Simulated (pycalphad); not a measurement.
All values are pycalphad results on the COST 507 light-alloy database (1999) (1 atm), not direct measurements. The data set is of 1999 and partly superseded. Diffusion is slow at the low end, where real alloys seldom reach equilibrium.

Molar enthalpy of Al-1.72Ta (at.%) in equilibrium (SER reference):

| T (K) | H (kJ/mol) | phases |
|---|---|---|
| 1850 | 56.76 | LIQUID |
| 1775 | 54.38 | LIQUID |
| 1700 | 51.99 | LIQUID |
| 1625 | 49.61 | LIQUID |
| 1575 | 48.02 | LIQUID |
| 1550 | 47.23 | LIQUID |
| 1475 | 44.28 | LIQUID + AL3M_D022 |
| 1400 | 41.38 | LIQUID + AL3M_D022 |
| 1325 | 38.69 | LIQUID + AL3M_D022 |
| 1250 | 36.11 | LIQUID + AL3M_D022 |
| 1175 | 33.62 | LIQUID + AL3M_D022 |
| 1100 | 31.18 | LIQUID + AL3M_D022 |
| 1025 | 28.77 | LIQUID + AL3M_D022 |
| 950 | 26.37 | LIQUID + AL3M_D022 |
| 925 | 15.61 | FCC_A1 + AL3M_D022 |
| 900 | 14.78 | FCC_A1 + AL3M_D022 |
| 875 | 13.96 | FCC_A1 + AL3M_D022 |
| 800 | 11.58 | FCC_A1 + AL3M_D022 |
| 725 | 9.31 | FCC_A1 + AL3M_D022 |
| 650 | 7.12 | FCC_A1 + AL3M_D022 |
| 575 | 5.01 | FCC_A1 + AL3M_D022 |
| 500 | 2.95 | FCC_A1 + AL3M_D022 |

Cooling from 1550 K to 925 K, across the freezing range, releases 31.6 kJ/mol, or 1070 J/g. The slope is 32 J/(mol K) in the liquid and 34 J/(mol K) just below the solidus, where it includes any heat of precipitation. Liquidus 1528 K, solidus 934 K. Changes were sought between steps of 25 K, so a narrower field can be missed.

Database names, with the compositions (at.%) that they take in these runs: AL3M_D022: Al 75 Ta 25. FCC_A1 is fcc.
